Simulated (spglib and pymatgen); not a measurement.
## DyInCu₄: a form to analyse

Space group F-43m (No. 216); a = b = c = 7.164 Å, α = β = γ = 90.00°

```json
[
 {"atom": "Dy", "site": "4a", "symmetry": "-43m", "x": "0.0000", "y": "0.0000", "z": "0.0000"},
 {"atom": "In", "site": "4d", "symmetry": "-43m", "x": "0.7500", "y": "0.7500", "z": "0.7500"},
 {"atom": "Cu", "site": "16e", "symmetry": ".3m", "x": "0.3753", "y": "0.3753", "z": "0.3753"}
]
```

**Question.** List the spots of the zero-order Laue zone for the beam along [210].

**Answer.** one of each Friedel pair, out to 0.84 1/Å (kinematic intensities, thin crystal, no double diffraction; above 0.5 % of the strongest):

```tsv
hkl	g (1/Å)	d (Å)	I (%)
002	0.279	3.582	3.4
004	0.558	1.791	1.8
2 -4 0	0.624	1.602	0.8
2 -4 2	0.684	1.462	100
2 -4 -2	0.684	1.462	100
2 -4 4	0.838	1.194	0.6
2 -4 -4	0.838	1.194	0.6
```

The structure is the DFT-relaxed one (GGA, GGA+U or r2SCAN) of Materials Project entry mp-1080384. Analysis: spglib and pymatgen, 0.01 Å.
